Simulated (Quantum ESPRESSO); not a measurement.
A short convergence ladder for LiBr (I4mm, 2 atoms in the cell)

```xyz
2
Lattice="0.0000 2.7418 2.7418 2.7418 0.0000 2.7418 2.7418 2.7418 0.0000" Properties=species:S:1:pos:R:3 pbc="T T T"
Li     0.0000     0.0000     0.0500
Br     2.7418     2.7418     2.7418
```

Base method: PBEsol, PseudoDojo standard norm-conserving (PBESOL) pseudopotentials (plane waves; Quantum ESPRESSO 7.5).

Base settings: ecutwfc = 75 Ry; occupations = smearing; smearing = fermi-dirac; degauss = 0.00147 Ry; potentials = {Li: Li.upf, Br: Br.upf}; K_POINTS = automatic 8 8 8 0 0 0; conv_thr = 1e-08 Ry; mixing_beta = 0.4.

**The width of Fermi-Dirac smearing**

The mesh stays at the base's, so the ladder's end is converged at best in this setting alone.

Only quantities that move along the ladder and can be compared are tabulated.

| degauss | free energy less the last step's (meV/atom) | pressure (GPa) |
|---|---|---|
| 0.073499 Ry | -87.55 | 0.04 |
| 0.036749 Ry | -1.30 | -1.02 |
| 0.0147 Ry | 0.00 | -1.06 |
| 0.0073499 Ry | 0.00 | -1.06 |

Widest degauss that holds the pressure within 1 GPa of the last step, with all finer ones: 0.036749 Ry; the step before is off by 1.1 GPa.

Widest degauss that holds the free energy within 1 meV/atom of the last step, with all finer ones: 0.0147 Ry; the step before is off by 1.3 meV/atom.

On the base run: the starting cell has typed, rounded lattice constants, without a prior relaxation at this level. Its lattice was rescaled by up to half a per cent. One atom was moved a little off its site on purpose.
